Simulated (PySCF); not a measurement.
Gas-phase reaction: GaH3 + H2O → GaOH + 4 H

Method: PySCF energies (xtb for GFN2) plus ideal-gas RRHO corrections (1 bar). † marks an energy on the PBE0/def2-TZVP geometry and frequencies; other levels use their own. 6-31G* has spherical d functions here. Open shells (unrestricted): H (multiplicity 2); the rest are closed-shell singlets. GFN2 has no spin-polarisation term. Ga: all electrons, no relativistic terms. GaH3, GaOH: computed as isolated molecules; such fragments, hydroxides, amides, oligomers or adducts are transient or little studied in the gas. Warning, point group unlike the PBE0 one: GaOH (GFN2-xTB).

GFN2-xTB gives ΔH°(298 K) = 817 kJ.

### Question
What do PBE/def2-TZVP†, BLYP/def2-TZVP†, HF/6-31G* give?

### Answer
PBE/def2-TZVP†: 769 kJ; BLYP/def2-TZVP†: 778 kJ; HF/6-31G*: 612 kJ. For scale, ΔH°(298 K) is 817 kJ at this level, 809 kJ at ωB97M-V/def2-TZVP†, and runs from 612 to 871 kJ over the 19 levels computed († marks an energy on the PBE0/def2-TZVP geometry).
